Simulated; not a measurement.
Troubleshooting the program: a failed run on a sheet of FeSb (4 atoms in the cell). The aim is a self-consistent single point with DFT, PBE, plane waves, default PAW files.

The input file:

Input for the program:
```yaml
crystal:
  lattice:
    - [3.926035, 0.000000, 0.000000]
    - [-1.963017, 3.400045, 0.000000]
    - [0.000000, 0.000000, 18.924769]
  atoms:
    - { symbol: Fe, position: [0.666667, 0.333333, 0.430735], spin: 4.0 }
    - { symbol: Fe, position: [0.666667, 0.333333, 0.569265], spin: 4.0 }
    - { symbol: Sb., position: [0.333333, 0.666667, 0.369886] }
    - { symbol: Sb, position: [0.333333, 0.666667, 0.630114] }
kpoints:
  mp_grid: { grid: [7, 7, 1] }
hamiltonian:
  xc: pbe
  pseudopotentials: { kind: paw }
magnetization:
  spin_polarized: true
scf:
  occupations: { method: methfessel_paxton, width: 0.05 }
output:
  forces: true
  eigenvalues: true
  stress: true
```

Output (repeated stretches shortened):

```
Error: YAML parse error: error: line 9 column 17: `Sb.` is not an element symbol (H … Og, case-exact)
  --> <input>:9:17
   |
 7 |     - { symbol: Fe, position: [0.666667, 0.333333, 0.430735], spin: 4.0 }
 8 |     - { symbol: Fe, position: [0.666667, 0.333333, 0.569265], spin: 4.0 }
 9 |     - { symbol: Sb., position: [0.333333, 0.666667, 0.369886] }
   |                 ^ `Sb.` is not an element symbol (H … Og, case-exact)
10 |     - { symbol: Sb, position: [0.333333, 0.666667, 0.630114] }
11 | kpoints:
   |
```

Task: Read the log: what does the program object to, and what is the fix?

Result: The fault is a mistyped element symbol. The symbol names no element. To fix it, correct the symbol. The program stopped before any SCF iteration.

The sound input it was made from differs as follows (other fixes are possible):
```diff
-    - { symbol: Sb., position: [0.333333, 0.666667, 0.369886] }
+    - { symbol: Sb, position: [0.333333, 0.666667, 0.369886] }
```

With that input, the run converged in 14 iterations: free energy E − TS (on the zero of these files) -21926.3236 eV; Fermi level (on the code's own zero) 0.99 eV; pressure averaged over the cell with its vacuum -1.53 GPa; largest force (vector length) 1.509 eV/Å; size of the cell's spin moment 4.04 μB (DFT, PBE, plane waves, default PAW files).

On the sound input: the starting cell was generated: these elements placed on a structure prototype, without a prior relaxation; it need not be a known phase or ordering of this composition. Its lattice was rescaled in the plane by a random factor within 2.5 % of one. The magnetic order is the one reached from the typed start; others were not searched systematically. Forces in this geometry exceed 1 eV/Å.

These are the values that this program gave, and no reference: magnetic slabs can end in a higher state.
